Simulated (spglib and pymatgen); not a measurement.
Space group Fm-3m (No. 225); a = 10.382 Å, b = 10.382 Å, c = 10.382 Å, α = 90.00°, β = 90.00°, γ = 90.00°

| atom | site | symmetry | x | y | z |
|---|---|---|---|---|---|
| Co | 4b | m-3m | 0.5000 | 0.5000 | 0.5000 |
| Co | 32f | .3m | 0.1184 | 0.1184 | 0.1184 |
| Co | 48i | m.m2 | 0.1711 | 0.1711 | 0.5000 |
| Re | 8c | -43m | 0.2500 | 0.2500 | 0.2500 |
| B | 24e | 4m.m | 0.0000 | 0.0000 | 0.2243 |

Primitive lattice vectors (Å):
```
0.0000  5.1909  5.1909
5.1909  0.0000  5.1909
5.1909  5.1909  0.0000
```

Task: Compute the reciprocal basis b1, b2, b3 (a_i·b_j = 2π δ_ij).

Result: rows in 1/Å:
```
-0.6052   0.6052   0.6052
 0.6052  -0.6052   0.6052
 0.6052   0.6052  -0.6052
```

Zone volume 0.8867 Å⁻³.

Task: Reduce the Γ-centred 6×6×6 Monkhorst–Pack mesh by symmetry and time reversal: how many points are left?

Result: 16 of 216.

Task: Give a standard band path and its points in this reciprocal basis.

Result: This is not unique; one that fits is the path of Hinuma et al. (seekpath, lattice type cF2): Γ–X, X–U, K–Γ, Γ–L, L–W, W–X.

| point | k1 | k2 | k3 |
|---|---|---|---|
| Γ | 0.0000 | 0.0000 | 0.0000 |
| X | 0.5000 | 0.0000 | 0.5000 |
| U | 0.6250 | 0.2500 | 0.6250 |
| K | 0.3750 | 0.3750 | 0.7500 |
| L | 0.5000 | 0.5000 | 0.5000 |
| W | 0.5000 | 0.2500 | 0.7500 |

Coordinates from mp-541852 of the Materials Project (computed, not measured). Analysis: spglib and pymatgen, 0.01 Å.
